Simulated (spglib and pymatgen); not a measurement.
```cif
data_Br24K8Na4Sc4
_chemical_formula_sum 'K8 Na4 Sc4 Br24'
_space_group_name_H-M_alt 'Fm-3m'
_space_group_IT_number 225
_space_group_name_Hall '-F 4 2 3'
_cell_length_a 11.08861
_cell_length_b 11.08861
_cell_length_c 11.08861
_cell_angle_alpha 90.000
_cell_angle_beta 90.000
_cell_angle_gamma 90.000
loop_
_atom_site_label
_atom_site_type_symbol
_atom_site_symmetry_multiplicity
_atom_site_Wyckoff_symbol
_atom_site_fract_x
_atom_site_fract_y
_atom_site_fract_z
_atom_site_occupancy
K1 K 8 c 0.25000 0.25000 0.25000 1
Na1 Na 4 b 0.50000 0.50000 0.50000 1
Sc1 Sc 4 a 0.00000 0.00000 0.00000 1
Br1 Br 24 e 0.00000 0.00000 0.23914 1
```

How many optical modes are there at Γ, of which symmetry, and which show in IR and Raman spectra?

Point group m-3m, 10 atoms in the primitive cell, 30 modes. Γ = A1g + Eg + T1g + 2T2g + 5T1u + T2u. Acoustic: T1u. IR active: 4T1u. Raman active: A1g + Eg + 2T2g. Silent: T1g + T2u. (Labels as in phonopy's character tables, standard setting.)

The structure is the DFT-relaxed one (GGA, GGA+U or r2SCAN) of Materials Project entry mp-1111649. (spglib and pymatgen; tolerance 0.01 Å.)
